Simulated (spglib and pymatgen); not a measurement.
```cif
data_Cs8I24Li4Pr4
_chemical_formula_sum 'Cs8 Li4 Pr4 I24'
_space_group_name_H-M_alt 'Fm-3m'
_space_group_IT_number 225
_space_group_name_Hall '-F 4 2 3'
_cell_length_a 12.28749
_cell_length_b 12.28749
_cell_length_c 12.28749
_cell_angle_alpha 90.000
_cell_angle_beta 90.000
_cell_angle_gamma 90.000
loop_
_atom_site_label
_atom_site_type_symbol
_atom_site_symmetry_multiplicity
_atom_site_Wyckoff_symbol
_atom_site_fract_x
_atom_site_fract_y
_atom_site_fract_z
_atom_site_occupancy
Cs1 Cs 8 c 0.25000 0.25000 0.25000 1
Li1 Li 4 b 0.50000 0.50000 0.50000 1
Pr1 Pr 4 a 0.00000 0.00000 0.00000 1
I1 I 24 e 0.00000 0.00000 0.25504 1
```

Question: Treat the ions as point charges Cs +1, Li +1, Pr +3, I -1: what are the Madelung potentials and the lattice sum per formula unit?

Answer: Ewald energy -61.25 eV per Cs2LiPrI6 (-5909 kJ/mol). Potentials: Cs (8c) -6.31 V, Li (4b) -10.86 V, Pr (4a) -18.17 V, I (24e) 7.41 V (zero of potential: the cell average). This is the point-charge term alone, without repulsion, polarisation or covalency.

Structure: Materials Project mp-1113008, relaxed with DFT. By spglib and pymatgen, symprec 0.01 Å.
